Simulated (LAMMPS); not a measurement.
Size series of Pt (fcc), shape icosahedron, heated in steps.

Model: classical MD, pair style eam, the elements' _u3.eam files (universal-3 set of Foiles, Baskes and Daw); code LAMMPS.

```
atoms  energy above bulk (eV/atom)
-----  ---------------------------
55                           0.810
147                          0.578
561                          0.369
923                          0.314
2057                         0.242
```

Q: Fit a straight line, y = a + b x^(-1/3), to these rows (x is the first column, y the second) and predict the run at x = 309.

A: Least squares gives a = -0.0028580 and b = 3.082. At x = 309 the fit predicts 0.453 eV/atom. The run itself gave 0.450 eV/atom, so the fit is 0.68 % high.
